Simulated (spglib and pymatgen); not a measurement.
TaAg7S6: a form to analyse

TaAg7S6: monoclinic, a = 7.7062 Å, b = 7.4468 Å, c = 13.0983 Å, α = 90.00°, β = 125.49°, γ = 90.00°.

Task: Give the spacings of the planes (-1 2 2) and (-2 3 0) and the angle between them.

Result: d(-1 2 2) = 3.194 Å, d(-2 3 0) = 1.947 Å, angle between normals 39.4°; both lie in the zone [-6 -4 1].

Task: Compute d for (3 -1 3) and (-1 1 1) and their interplanar angle.

Result: d(3 -1 3) = 1.441 Å, d(-1 1 1) = 5.355 Å, angle between normals 121.6°; both lie in the zone [-2 -3 1].

Task: Compute d for (233) and (-1 3 1) and their interplanar angle.

Result: d(233) = 1.496 Å, d(-1 3 1) = 2.363 Å, angle between normals 62.8°; both lie in the zone [-6 -5 9].

Structure: Materials Project mp-620369, relaxed with DFT. Worked out with spglib and pymatgen to 0.01 Å.
